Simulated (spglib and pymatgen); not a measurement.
**Rb2AgSbBr6 structure problem**

```cif
data_Ag4Br24Rb8Sb4
_chemical_formula_sum 'Rb8 Ag4 Sb4 Br24'
_space_group_name_H-M_alt 'Fm-3m'
_space_group_IT_number 225
_space_group_name_Hall '-F 4 2 3'
_cell_length_a 11.31054
_cell_length_b 11.31054
_cell_length_c 11.31054
_cell_angle_alpha 90.000
_cell_angle_beta 90.000
_cell_angle_gamma 90.000
loop_
_atom_site_label
_atom_site_type_symbol
_atom_site_symmetry_multiplicity
_atom_site_Wyckoff_symbol
_atom_site_fract_x
_atom_site_fract_y
_atom_site_fract_z
_atom_site_occupancy
Rb1 Rb 8 c 0.25000 0.25000 0.25000 1
Ag1 Ag 4 b 0.50000 0.50000 0.50000 1
Sb1 Sb 4 a 0.00000 0.00000 0.00000 1
Br1 Br 24 e 0.00000 0.00000 0.24908 1
```

Problem. Compute the powder pattern for Ag Kα radiation (λ = 0.560885 Å).

Solution. Simulated powder pattern, Ag Kα, λ = 0.560885 Å (kinematic, ideal powder, no thermal factors, no anomalous dispersion; the 30 strongest lines at most, above 1 %, up to 2θ = 30°):

| 2θ (°) | d (Å) | I/Imax (%) | hkl |
|---|---|---|---|
| 5.68 | 5.655 | 33 | (200) |
| 8.04 | 3.999 | 34 | (220) |
| 9.85 | 3.265 | 45 | (222) |
| 11.38 | 2.828 | 100 | (400) |
| 12.73 | 2.529 | 19 | (420) |
| 13.95 | 2.309 | 17 | (422) |
| 16.13 | 1.999 | 78 | (440) |
| 17.11 | 1.885 | 10 | (442)+(600) |
| 18.04 | 1.788 | 8.3 | (620) |
| 18.93 | 1.705 | 23 | (622) |
| 19.78 | 1.633 | 29 | (444) |
| 20.60 | 1.568 | 4.8 | (640) |
| 21.39 | 1.511 | 10.0 | (642) |
| 22.88 | 1.414 | 14 | (800) |
| 23.60 | 1.372 | 6.4 | (644)+(820) |
| 24.29 | 1.333 | 5.0 | (822)+(660) |
| 24.97 | 1.297 | 10 | (662) |
| 25.63 | 1.265 | 40 | (840) |
| 26.27 | 1.234 | 4.5 | (842) |
| 26.90 | 1.206 | 2.4 | (664) |
| 28.12 | 1.154 | 29 | (844) |
| 28.71 | 1.131 | 2.1 | (860)+(10 0 0) |
| 29.29 | 1.109 | 5.5 | (862)+(10 2 0) |
| 29.86 | 1.088 | 7.7 | (10 2 2)+(666) |

Structure: Materials Project mp-1110804, relaxed with DFT. By spglib and pymatgen, symprec 0.01 Å.
